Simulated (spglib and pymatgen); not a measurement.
PrPt: one structure

Space group Pnma (No. 62); a = 7.4185 Å, b = 4.6191 Å, c = 5.7441 Å, α = β = γ = 90.00°

```tsv
atom	site	symmetry	x	y	z
Pr	4c	.m.	0.1831	0.2500	0.1381
Pt	4c	.m.	0.0444	0.2500	0.6525
```

**Question.** List the spots of the zero-order Laue zone for the beam along [211].

**Answer.** one of each Friedel pair, out to 0.94 1/Å (kinematic intensities, thin crystal, no double diffraction; above 0.5 % of the strongest):

```csv
hkl,g (1/Å),d (Å),I (%)
1 -1 -1,0.309,3.239,19
1 0 -2,0.373,2.678,100
0 2 -2,0.556,1.800,10
1 1 -3,0.581,1.721,8.2
2 -2 -2,0.618,1.619,1.3
2 -1 -3,0.626,1.597,10
1 -3 1,0.686,1.458,4.1
2 -3 -1,0.724,1.380,35
1 2 -4,0.831,1.203,3.7
0 3 -3,0.833,1.200,0.7
2 -4 0,0.907,1.103,1.2
3 -2 -4,0.914,1.094,2.4
3 -3 -3,0.926,1.080,14
2 1 -5,0.937,1.068,29
1 -4 2,0.943,1.060,16
```

Structure: Materials Project mp-1078557, relaxed with DFT. By spglib and pymatgen, symprec 0.01 Å.
